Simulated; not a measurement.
Al (fcc), cell Al108, begun in the crystal structure [in the run: it stayed crystalline; mean temperature 873 K (target 860 K); density 2.54 g/cm³, volume +6 % from the start crystal's; one k-point, which a denser mesh shifts by 0.1 GPa in pressure and 0.05 eV/Å in forces]. 

**Question.** Sketch as numbers the mass-weighted velocity spectrum (vibrational or phonon density of states, unit area over THz) that PBE gives.

**Answer.** 
```csv
f (THz),total
0.4,0.001
1.4,0.013
2.4,0.082
3.4,0.14
4.3,0.19
5.3,0.16
6.3,0.11
7.3,0.11
8.3,0.097
9.3,0.060
10.2,0.025
11.2,0.012
12.2,0.007
13.2,0.005
14.2,0.003
15.2,0.002
```
Each row is the mean over a bin 1.0 THz wide; the run resolves 0.9 THz. So small a cell holds few wavevectors, so the spectrum is spikier than the bulk's.
